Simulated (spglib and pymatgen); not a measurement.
```cif
data_I6Li2Sc2
_chemical_formula_sum 'Li2 Sc2 I6'
_space_group_name_H-M_alt 'P-6c2'
_space_group_IT_number 188
_space_group_name_Hall 'P -6c 2'
_cell_length_a 7.48567
_cell_length_b 7.48567
_cell_length_c 6.70449
_cell_angle_alpha 90.000
_cell_angle_beta 90.000
_cell_angle_gamma 120.000
loop_
_atom_site_label
_atom_site_type_symbol
_atom_site_symmetry_multiplicity
_atom_site_Wyckoff_symbol
_atom_site_fract_x
_atom_site_fract_y
_atom_site_fract_z
_atom_site_occupancy
Li1 Li 2 a 0.00000 0.00000 0.00000 1
Sc1 Sc 2 e 0.66667 0.33333 0.00000 1
I1 I 6 k 0.33585 0.32998 0.25000 1
```

Question: How many optical modes are there at Γ, of which symmetry, and which show in IR and Raman spectra?

Answer: Point group -6m2, 10 atoms in the primitive cell, 30 modes. Γ = 2A1' + 4A2' + 6E' + A1'' + 3A2'' + 4E''. Acoustic: E' + A2''. IR active: 5E' + 2A2''. Raman active: 2A1' + 5E' + 4E''. Silent: 4A2' + A1''. (Labels as in phonopy's character tables, standard setting.)

Structure: Materials Project mp-28835, relaxed with DFT. Worked out with spglib and pymatgen to 0.01 Å.
